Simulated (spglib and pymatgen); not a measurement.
Space group P6₃mc (No. 186); a = 9.4566 Å, b = 9.4566 Å, c = 7.0207 Å, α = 90.00°, β = 90.00°, γ = 120.00°

```json
[
 {"atom": "La", "site": "6c", "symmetry": ".m.", "x": "0.2012", "y": "0.4023", "z": "0.2513"},
 {"atom": "La", "site": "2b", "symmetry": "3m.", "x": "0.6667", "y": "0.3333", "z": "0.2096"},
 {"atom": "S", "site": "6c", "symmetry": ".m.", "x": "0.5313", "y": "0.0626", "z": "0.4707"},
 {"atom": "N", "site": "2b", "symmetry": "3m.", "x": "0.3333", "y": "0.6667", "z": "0.3652"},
 {"atom": "Cl", "site": "6c", "symmetry": ".m.", "x": "0.2631", "y": "0.1316", "z": "0.1430"}
]
```

Describe the stacking of atomic layers parallel to (001) and the surface mesh of an ideal cut.

Surface mesh 9.457 Å × 9.457 Å, angle 120.0°, area 77.45 Å². The stacking repeats (up to a lateral shift) every 7.021 Å. Layers (atoms within 0.1 Å grouped), per mesh:

```csv
layer,height (Å),atoms,gap to next (Å)
1,0.00,Cl3,0.47
2,0.47,La,0.29
3,0.76,La3,0.80
4,1.56,N,0.74
5,2.30,S3,1.21
6,3.51,Cl3,0.47
7,3.98,La,0.29
8,4.27,La3,0.80
9,5.07,N,0.74
10,5.81,S3,1.21
```

Coordinates from mp-559256 of the Materials Project (computed, not measured). By spglib and pymatgen, symprec 0.01 Å.
